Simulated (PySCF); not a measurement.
Gas-phase reaction: 2 AlH₃.NH₃ + 2 NH = Al₂H₆ + 4 NH₂

Energies from PySCF, thermal terms from the rigid-rotor harmonic-oscillator model, ideal gas at 1 bar. † marks an energy on the PBE0/def2-TZVP geometry and frequencies; other levels use their own. CCSD(T) freezes the core. 6-31G* has spherical d functions here. Open shells (unrestricted): NH (multiplicity 3), NH₂ (multiplicity 2); the rest are closed-shell singlets. B3LYP is the form with VWN-RPA correlation. Adducts (AlH₃.NH₃) have no counterpoise correction, and HF, PBE, BLYP, B3LYP and PBE0 lack dispersion. AlH₃.NH₃, Al₂H₆: computed as isolated molecules; such fragments, hydroxides, amides, oligomers or adducts are transient or little studied in the gas. CCSD(T) isn't extrapolated to the basis-set limit; its ΔH°(298 K) is 253.9 kJ in def2-SVP and 210.8 kJ in def2-TZVPP. The harmonic model lacks anharmonicity and excited electronic states, which grow with temperature; levels with a mode under 35 cm⁻¹ are left out.

ΔH° and ΔS° at 298 K: B3LYP/6-31G* 223 kJ, 152 J/K; CCSD(T)/def2-TZVPP† 211 kJ, 152 J/K; HF/6-31G* 257 kJ, 150 J/K.

Task: With the heat capacities included, give log10 K (1 bar) at 800, 1000, 1600, 2000, 2500 K from B3LYP/6-31G*, CCSD(T)/def2-TZVPP†, HF/6-31G*.

Result: 
```
T (K)  B3LYP/6-31G*  CCSD(T)/def2-TZVPP†  HF/6-31G*
-----  ------------  -------------------  ---------
800            -6.7                 -5.9       -9.0
1000           -3.9                 -3.2       -5.7
1600            0.2                  0.6       -0.9
2000            1.5                  1.8        0.6
2500            2.5                  2.8        1.8
```
